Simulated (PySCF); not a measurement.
Gas-phase reaction: WO2Cl2 + 2 Cl2 → WCl6 + O2

Energies from PySCF (xtb for GFN2), thermal terms from the rigid-rotor harmonic-oscillator model, ideal gas at 1 bar. † marks an energy on the PBE0/def2-TZVP geometry and frequencies; other levels use their own. CCSD(T) freezes the core. Open shells (unrestricted): O2 (multiplicity 3); the rest are closed-shell singlets. GFN2 has no spin-polarisation term. B3LYP is the form with VWN-RPA correlation. W: scalar-relativistic def2 core potential, no spin-orbit coupling. CCSD(T) isn't extrapolated to the basis-set limit. Warning, large T1 diagnostic: WCl6, WO2Cl2 (CCSD(T)/def2-SVP†).

| level | ΔH°(298 K), kJ |
|---|---|
| B3LYP/def2-TZVP† | 135 |
| CCSD(T)/def2-SVP† | (withheld) |
| GFN2-xTB | 40 |
| HF/def2-TZVP† | 105 |
| PBE0/def2-QZVP† | 102 |
| PBE0/def2-TZVP | (withheld) |
| LDA/def2-TZVP† | (withheld) |

### Question
Fill in the missing entries.

### Answer

- CCSD(T)/def2-SVP†, ΔH°(298 K), kJ: 88
- PBE0/def2-TZVP, ΔH°(298 K), kJ: 93
- LDA/def2-TZVP†, ΔH°(298 K), kJ: 48
